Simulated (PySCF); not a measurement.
Gas-phase reaction: 6 SiF2 + 3 SiO2 = 2 Si3O3 + 3 SiF4

Computed with PySCF (xtb for GFN2) and rigid-rotor harmonic-oscillator thermochemistry at 1 bar. † marks an energy on the PBE0/def2-TZVP geometry and frequencies; other levels use their own. MP2 and CCSD(T) freeze the core. 6-31G* has spherical d functions here. All species are closed-shell singlets. B3LYP is the form with VWN-RPA correlation. Si3O3: computed as isolated molecules; such fragments, hydroxides, amides, oligomers or adducts are transient or little studied in the gas. MP2 isn't extrapolated to the basis-set limit. CCSD(T) isn't extrapolated to the basis-set limit. Warning, large T1 diagnostic: SiO2 (CCSD(T)/def2-SVP†).

| level | ΔH°(298 K), kJ |
|---|---|
| B3LYP/def2-TZVP† | (withheld) |
| BLYP/def2-TZVP† | -1412 |
| CCSD(T)/def2-SVP† | (withheld) |
| GFN2-xTB | (withheld) |
| HF/6-31G* | -1947 |
| M06-2X/def2-TZVP† | -1862 |
| MP2/def2-TZVPP† | -1709 |
| PBE0/def2-SVP† | -1725 |
| PBE0/def2-TZVP | (withheld) |

Fill in the missing entries.


- B3LYP/def2-TZVP†, ΔH°(298 K), kJ: -1610
- CCSD(T)/def2-SVP†, ΔH°(298 K), kJ: -1662
- GFN2-xTB, ΔH°(298 K), kJ: -831
- PBE0/def2-TZVP, ΔH°(298 K), kJ: -1722
